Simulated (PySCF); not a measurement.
Constitutional and geometric isomers with formula C2H5B. All species are isolated molecules in the gas phase. One relaxed conformer stands for each flexible species; it need not be the lowest. Strings in code marks are SMILES.

The numbers are results of PBE0-D4/def2-TZVP run with PySCF, not measurements. Excitations are Tamm–Dancoff values on a coarser integration grid. The basis has no diffuse functions, so Rydberg states are missing or too high.

```tsv
species	dipole moment (D)	HOMO–LUMO gap (eV)	S1–T1 gap (TDA) (eV)
`B1CC1`	0.24	6.12	[?]
`[H]/B=C/C`	0.21	4.93	[?]
`BC=C`	–	6.42	1.73
`C=BC`	1.76	5.51	0.46
```

Problem. Some entries are withheld; supply them.

Solution. 
- `B1CC1`, S1–T1 gap (TDA) (eV): 0.73
- `[H]/B=C/C`, S1–T1 gap (TDA) (eV): 0.50
